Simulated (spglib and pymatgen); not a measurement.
```cif
data_Al2Cu8La2
_chemical_formula_sum 'La2 Al2 Cu8'
_space_group_name_H-M_alt 'Cmmm'
_space_group_IT_number 65
_space_group_name_Hall '-C 2 2'
_cell_length_a 5.26290
_cell_length_b 8.85999
_cell_length_c 4.16141
_cell_angle_alpha 90.000
_cell_angle_beta 90.000
_cell_angle_gamma 90.000
loop_
_space_group_symop_operation_xyz
  'x, y, z'
  '-x, -y, -z'
  '-x, -y, z'
  'x, y, -z'
  'x, -y, -z'
  '-x, y, z'
  '-x, y, -z'
  'x, -y, z'
  'x+1/2, y+1/2, z'
  '-x+1/2, -y+1/2, -z'
  '-x+1/2, -y+1/2, z'
  'x+1/2, y+1/2, -z'
  'x+1/2, -y+1/2, -z'
  '-x+1/2, y+1/2, z'
  '-x+1/2, y+1/2, -z'
  'x+1/2, -y+1/2, z'
loop_
_atom_site_label
_atom_site_type_symbol
_atom_site_symmetry_multiplicity
_atom_site_Wyckoff_symbol
_atom_site_fract_x
_atom_site_fract_y
_atom_site_fract_z
_atom_site_occupancy
La1 La 2 b 0.00000 0.50000 0.00000 1
Al1 Al 2 d 0.50000 0.50000 0.50000 1
Cu1 Cu 4 i 0.00000 0.16640 0.00000 1
Cu2 Cu 4 f 0.25000 0.25000 0.50000 1
```

Which lines does a powder of this crystal give with neutron radiation (λ = 1.5401 Å)?

Simulated powder pattern, neutron, λ = 1.5401 Å (kinematic, ideal powder, no thermal factors, coherent scattering alone; the 30 strongest lines at most, above 1 %, up to 2θ = 90°):

```tsv
2θ (°)	d (Å)	I/Imax (%)	hkl
20.02	4.430	17	(020)
29.42	3.033	20	(021)
34.79	2.576	38	(130)
39.80	2.262	27	(220)
40.51	2.224	89	(201)
40.69	2.215	13	(040)
41.17	2.190	100	(131)
43.44	2.081	56	(002)
45.59	1.988	38	(221)
46.39	1.955	19	(041)
56.82	1.619	32	(132)
58.77	1.569	12	(241)
60.37	1.531	27	(222)
61.03	1.517	13	(042)
61.40	1.508	14	(330)
65.78	1.418	47	(331)
67.19	1.392	39	(061)
71.64	1.316	26	(400)
71.76	1.314	7.5	(242)
73.45	1.288	50	(260)
77.74	1.227	33	(203)
78.18	1.221	38	(133)
78.19	1.221	21	(332)
79.28	1.207	7.9	(421)
81.26	1.183	16	(223)
81.84	1.176	8.3	(043)
85.80	1.131	8.6	(440)
87.65	1.112	41	(402)
89.37	1.095	81	(262)
89.73	1.092	15	(441)
```

Coordinates from mp-1222898 of the Materials Project (computed, not measured). Worked out with spglib and pymatgen to 0.01 Å.
